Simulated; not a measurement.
Someone proposes this structure and relaxes it. [C4H5Si]+ (intended: bonds 3 C–C, 3 C–H, 2 C–Si, 2 H–Si), positions of C3 and Si5 exchanged.

```xyz
10

C      0.4782    -0.9457    -0.5672
C     -0.6626    -1.4343    -0.2644
C      1.4713     0.4355     0.3920
C     -0.3466     1.0075     0.2903
Si    -1.0995     0.0176    -0.2394
H     -1.3067    -2.2855    -0.2887
H     -2.0634     0.1701    -0.7138
H     -0.7170     2.0226     0.2756
H      2.3157     1.2040    -0.5045
H      1.9306    -0.1919     1.6200
```
Charge +1, spin multiplicity 1.

Describe the outcome of relaxing it with PBE/def2-TZVP, restricted.

After 17 energy evaluations the energy has fallen by 347.2 kcal/mol and it rearranges. Against the start: No longer counted as bonds: C1–Si5 (1.88 → 2.27 Å). Newly counted as bonds: C1–C3 (1.95 → 1.47 Å), C3–C4 (1.91 → 1.51 Å), C3–H9 (1.45 → 1.10 Å), C3–H10 (1.45 → 1.10 Å). The end point (C1): minimum.

Final geometry:
```xyz
10

C      0.6173    -0.8433    -0.3188
C     -0.4654    -1.5464    -0.3160
C      1.2072     0.3287     0.3345
C     -0.0809     1.1167     0.3375
Si    -1.4486     0.0459    -0.0131
H     -0.7415    -2.5870    -0.4736
H     -2.6665     0.3845    -0.7923
H     -0.0385     2.1975     0.1829
H      1.9764     0.8621    -0.2479
H      1.6405     0.0411     1.3066
```

The intended structure (bonds 3 C–C, 3 C–H, 2 C–Si, 2 H–Si) lies 3.45 kcal/mol higher at this level. Bonds are judged by distance (1.2 times the sum of covalent radii, 1.32 for bridging hydrogen, 1.5 where pieces are held stiffly; atoms across a flat four-ring of two O, N, S or halogen bridges, and doubly bridged s-block atoms, are not joined).
